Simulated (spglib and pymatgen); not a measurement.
Here is the system:

```xyz
30
Lattice="6.3462 0.0000 0.0000 0.0000 9.5220 0.0000 0.0000 0.0000 7.0312" Properties=species:S:1:pos:R:3 pbc="T T T"
Er     3.1731     4.7610     5.1630
Er     0.0000     0.0000     1.8682
Cu     4.7596     2.3805     0.0000
Cu     1.5865     7.1415     0.0000
Cu     1.5865     2.3805     0.0000
Cu     4.7596     7.1415     0.0000
Cu     3.1731     4.7610     1.4456
Cu     0.0000     0.0000     5.5856
Se     0.0000     6.5559     4.1336
Se     0.0000     2.9661     4.1336
Se     3.1731     7.7271     2.8976
Se     3.1731     1.7949     2.8976
Cl     0.0000     4.7610     1.0498
Cl     3.1731     0.0000     5.9815
O      1.8175     7.9937     1.8415
O      4.5286     1.5283     1.8415
O      4.9906     6.2893     5.1897
O      1.3555     3.2327     5.1897
O      1.3555     6.2893     5.1897
O      4.9906     3.2327     5.1897
O      4.5286     7.9937     1.8415
O      1.8175     1.5283     1.8415
O      0.0000     8.2879     4.0268
O      0.0000     1.2340     4.0268
O      3.1731     5.9950     3.0044
O      3.1731     3.5269     3.0044
O      0.0000     8.2137     7.0228
O      0.0000     1.3083     7.0228
O      3.1731     6.0693     0.0084
O      3.1731     3.4527     0.0084
```

**Question.** Find the space group, the conventional cell and the occupied Wyckoff positions.

**Answer.** Orthorhombic, point group mmm, Pearson symbol oP30; the primitive cell holds 30 atoms. Sites, in one of the equivalent choices of origin:

Space group Pmmn, origin choice 1 (No. 59); a = 6.346 Å, b = 9.522 Å, c = 7.031 Å, α = β = γ = 90.00°

```tsv
atom	site	symmetry	x	y	z
Er	2a	mm2	0.0000	0.0000	0.2657
Cu	4c	-1	0.2500	0.2500	0.0000
Cu	2a	mm2	0.0000	0.0000	0.7944
Se	4e	m..	0.0000	0.3115	0.5879
Cl	2b	mm2	0.0000	0.5000	0.1493
O	8g	1	0.2864	0.1605	0.2619
O	4e	m..	0.0000	0.1296	0.5727
O	4e	m..	0.5000	0.3626	0.0012
```

The structure is the DFT-relaxed one (GGA, GGA+U or r2SCAN) of Materials Project entry mp-555517. (spglib and pymatgen; tolerance 0.01 Å.)
